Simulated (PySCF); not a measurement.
Be(GeH3)2 (BeGe₂H₆), SMILES [GeH3][Be][GeH3].

The structure is a stationary point at PBE-D3(BJ)/def2-SVP. The structure was generated by enumeration; whether it is a known compound was not checked.

Calculation: r2SCAN/def2-TZVPD (PySCF).

The molecule is in vacuum.

The total energy is -4172.30104 hartree, the point group is D3 and the highest occupied level is -6.72 eV. The lowest empty level is -2.35 eV, the orbital gap comes out as 4.38 eV and the dipole moment is 0.00 D. The quadrupole, principal values (traceless, Buckingham form, about the centre of nuclear charge) comes out as -8.97, 4.49, 4.49 D·Å and the mean static polarisability is 93.1 bohr³ (13.80 Å³). The polarisability, principal values is 80.4, 80.4, 118.6 bohr³.
